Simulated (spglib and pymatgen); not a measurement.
# HfBRh3: one structure

```yaml
crystal:
  lattice:
    - [4.09526, 0.00000, 0.00000]
    - [0.00000, 4.09526, 0.00000]
    - [0.00000, 0.00000, 4.09526]
  atoms:
    - { symbol: Hf, position: [0.00000, 0.00000, 0.00000] }
    - { symbol: B, position: [0.50000, 0.50000, 0.50000] }
    - { symbol: Rh, position: [0.00000, 0.50000, 0.50000] }
    - { symbol: Rh, position: [0.50000, 0.00000, 0.50000] }
    - { symbol: Rh, position: [0.50000, 0.50000, 0.00000] }
```

Question: Give the reciprocal lattice vectors (with 2π) and the volume of the Brillouin zone.

Answer: rows in 1/Å:
```
1.5343  0.0000  0.0000
0.0000  1.5343  0.0000
0.0000  0.0000  1.5343
```

Zone volume 3.612 Å⁻³.

Question: Reduce the Γ-centred 8×8×8 Monkhorst–Pack mesh by symmetry and time reversal: how many points are left?

Answer: 35 of 512.

Structure: Materials Project mp-1017578, relaxed with DFT. Worked out with spglib and pymatgen to 0.01 Å.
